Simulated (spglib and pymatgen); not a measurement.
## CsMgFeF6 structure problem

```cif
data_Cs4F24Fe4Mg4
_chemical_formula_sum 'Cs4 Mg4 Fe4 F24'
_space_group_name_H-M_alt 'Imma'
_space_group_IT_number 74
_space_group_name_Hall '-I 2b 2'
_cell_length_a 7.38913
_cell_length_b 7.48424
_cell_length_c 10.52721
_cell_angle_alpha 90.000
_cell_angle_beta 90.000
_cell_angle_gamma 90.000
loop_
_space_group_symop_operation_xyz
  'x, y, z'
  '-x, -y, -z'
  '-x, -y+1/2, z'
  'x, y+1/2, -z'
  'x, -y, -z'
  '-x, y, z'
  '-x, y+1/2, -z'
  'x, -y+1/2, z'
  'x+1/2, y+1/2, z+1/2'
  '-x+1/2, -y+1/2, -z+1/2'
  '-x+1/2, -y, z+1/2'
  'x+1/2, y, -z+1/2'
  'x+1/2, -y+1/2, -z+1/2'
  '-x+1/2, y+1/2, z+1/2'
  '-x+1/2, y, -z+1/2'
  'x+1/2, -y, z+1/2'
loop_
_atom_site_label
_atom_site_type_symbol
_atom_site_symmetry_multiplicity
_atom_site_Wyckoff_symbol
_atom_site_fract_x
_atom_site_fract_y
_atom_site_fract_z
_atom_site_occupancy
Cs1 Cs 4 e 0.00000 0.25000 0.62083 1
Mg1 Mg 4 c 0.25000 0.25000 0.25000 1
Fe1 Fe 4 a 0.00000 0.00000 0.00000 1
F1 F 4 e 0.00000 0.75000 0.06727 1
F2 F 4 e 0.00000 0.25000 0.31637 1
F3 F 16 j 0.18857 0.05573 0.12236 1
```

### Question
With the formal charges Cs +1, Mg +2, Fe +3, F -1, give the electrostatic site potentials and the Ewald energy per formula unit.

### Answer
Ewald energy -108.42 eV per CsMgFeF6 (-10461 kJ/mol). Potentials: Cs (4e) -8.58 V, Mg (4c) -22.85 V, Fe (4a) -29.35 V, F (4e at 0.000, 0.750, 0.067) 14.27 V, F (4e at 0.000, 0.250, 0.316) 10.31 V, F (16j) 12.48 V (zero of potential: the cell average). This is the point-charge term alone, without repulsion, polarisation or covalency.

Structure: Materials Project mp-1225928, relaxed with DFT. By spglib and pymatgen, symprec 0.01 Å.
